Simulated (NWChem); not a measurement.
|  | SMILES | formula | geometry optimised at |
|---|---|---|---|
| A | C[Si@@H](Cl)C(F)F | C2H5ClF2Si | PBE0/def2-SVP |
| B | CC(F)(F)[SiH2]Cl | C2H5ClF2Si | PBE0/def2-SVP |
| C | F[SiH2][C@@H](F)CCl | C2H5ClF2Si | PBE0/def2-SVP |
| D | OC[C@@H](O)[SiH3] | C2H8O2Si | B3LYP/6-31G* (spherical d) |

Q: Rank by dipole moment, lowest first, as NWChem gives it at PBE/def2-SVP. Flexible species stand in one conformer each, which need not be the lowest.

A: B (1.31 D), C (1.63 D), D (2.06 D), A (2.84 D)
